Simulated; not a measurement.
Dissociation curve of Be2, singlet.

Computed with: RMP2 = MP2 on RHF/cc-pVQZ, frozen core; RCCSD(T) = CCSD(T) on RHF/cc-pVQZ, frozen core run with an electronic-structure code; MRCISD+Q = FIC MRCISD+Q on CASSCF(4,8)/cc-pVQZ, frozen core; NEVPT2 = SC NEVPT2 on CASSCF(4,8)/cc-pVQZ, frozen core run with an electronic-structure code; NEVPT4(SD) = FIC NEVPT4(SD) on CASSCF(4,8)/cc-pVQZ, frozen core; RKS-B3LYP = restricted B3LYP/cc-pVQZ run with an electronic-structure code; UKS-B3LYP = unrestricted B3LYP/cc-pVQZ; RKS-PBE = restricted PBE/cc-pVQZ; UKS-PBE = unnamed code with unrestricted PBE/cc-pVQZ; FCI = unnamed code with full CI/cc-pVQZ, frozen core.

All curves are set to zero at 2.52 Å and compared with full CI in the same basis at 2.52, 2.62, 2.69, 2.79, 2.90, 3.07, 3.41, 3.78, 4.16, 4.57, 5.00, 5.49, 6.15, 6.84, 7.52 Å.

Order the methods by the spread of their error (largest minus smallest) over these points.

MRCISD+Q has the smallest spread and UKS-PBE the largest. In order (kcal/mol): MRCISD+Q 0.41, NEVPT4(SD) 0.61, RCCSD(T) 0.65, RMP2 1.39, NEVPT2 1.96, RKS-B3LYP 2.39, UKS-B3LYP 2.55, RKS-PBE 7.58, UKS-PBE 7.60.

Errors against full CI at some of the points (kcal/mol):

```tsv
method	3.07 Å	3.78 Å	5.00 Å	6.15 Å	7.52 Å
MRCISD+Q	0.0	-0.3	-0.4	-0.4	-0.4
NEVPT4(SD)	-0.2	-0.4	-0.6	-0.6	-0.6
RCCSD(T)	-0.3	-0.5	-0.6	-0.6	-0.7
RMP2	-1.2	-1.4	-1.3	-1.3	-1.3
NEVPT2	-0.9	-1.6	-1.9	-1.9	-2.0
RKS-B3LYP	0.9	2.2	2.4	2.2	2.1
UKS-B3LYP	1.1	2.3	2.5	2.4	2.3
RKS-PBE	2.7	6.1	7.4	7.6	7.6
UKS-PBE	2.8	6.1	7.5	7.6	7.6
```

The unrestricted determinant behind UKS-B3LYP is spin-contaminated at 1.88 to 2.62 Å (<S²> up to 0.7, against 0.00 for a pure singlet). The unrestricted determinant behind UKS-PBE is spin-contaminated at 1.88 to 2.52 Å (<S²> up to 0.7, against 0.00 for a pure singlet). Also computed but left out beside FCI, since their determinant holds another spin at the minimum (<S²> over 0.7 above the pure value): UHF, UMP2, UHF/3-21G, UHF/6-31G*.
